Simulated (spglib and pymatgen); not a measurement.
La3CuSiSe7: one structure

Space group P6₃ (No. 173); a = 10.7852 Å, b = 10.7852 Å, c = 6.1550 Å, α = 90.00°, β = 90.00°, γ = 120.00°

```json
[
 {"atom": "La", "site": "6c", "symmetry": "1", "x": "0.3555", "y": "0.2289", "z": "0.2368"},
 {"atom": "Si", "site": "2b", "symmetry": "3..", "x": "0.3333", "y": "0.6667", "z": "0.3246"},
 {"atom": "Cu", "site": "2a", "symmetry": "3..", "x": "0.0000", "y": "0.0000", "z": "0.1956"},
 {"atom": "Se", "site": "6c", "symmetry": "1", "x": "0.0895", "y": "0.2523", "z": "0.2189"},
 {"atom": "Se", "site": "6c", "symmetry": "1", "x": "0.1084", "y": "0.5852", "z": "0.4699"},
 {"atom": "Se", "site": "2b", "symmetry": "3..", "x": "0.6667", "y": "0.3333", "z": "0.4555"}
]
```

Task: List the strongest reflections for Mo Kα radiation (λ = 0.71073 Å).

Result: Simulated powder pattern, Mo Kα, λ = 0.71073 Å (kinematic, ideal powder, no thermal factors, no anomalous dispersion; the 30 strongest lines at most, above 1 %, up to 2θ = 45°):

```csv
2θ (°),d (Å),I/Imax (%),hkl
4.36,9.340,23,(1 0 -1 0)
7.93,5.139,22,(1 0 -1 1)
10.05,4.056,25,(1 1 -2 1)
10.96,3.720,39,(2 0 -2 1)
11.55,3.530,16,(2 1 -3 0)+(1 2 -3 0)
13.26,3.077,24,(0002)
13.33,3.062,79,(1 2 -3 1)+(2 1 -3 1)
13.97,2.923,86,(1 0 -1 2)
14.70,2.778,70,(3 0 -3 1)
15.15,2.696,68,(2 2 -4 0)
15.28,2.673,20,(1 1 -2 2)
15.77,2.591,100,(1 3 -4 0)+(3 1 -4 0)
15.90,2.570,46,(2 0 -2 2)
17.12,2.388,67,(3 1 -4 1)+(1 3 -4 1)
17.62,2.320,70,(1 2 -3 2)+(2 1 -3 2)
20.18,2.028,27,(2 2 -4 2)
20.66,1.982,33,(1 3 -4 2)+(3 1 -4 2)
21.17,1.935,29,(1 4 -5 1)+(4 1 -5 1)
22.93,1.788,19,(5 0 -5 1)
23.11,1.774,21,(1 2 -3 3)+(2 1 -3 3)
23.32,1.759,25,(2 3 -5 2)+(3 2 -5 2)
23.77,1.725,16,(3 3 -6 1)
24.18,1.697,18,(4 2 -6 1)+(2 4 -6 1)
25.53,1.608,22,(3 1 -4 3)+(1 3 -4 3)
26.71,1.539,21,(0004)
26.84,1.531,19,(2 4 -6 2)+(4 2 -6 2)
27.92,1.473,28,(5 1 -6 2)+(1 5 -6 2)
29.68,1.388,30,(1 6 -7 1)+(6 1 -7 1)
31.16,1.323,28,(1 3 -4 4)+(3 1 -4 4)
31.63,1.304,22,(5 3 -8 1)+(7 0 -7 1)
```

Coordinates from mp-568082 of the Materials Project (computed, not measured). Analysis: spglib and pymatgen, 0.01 Å.
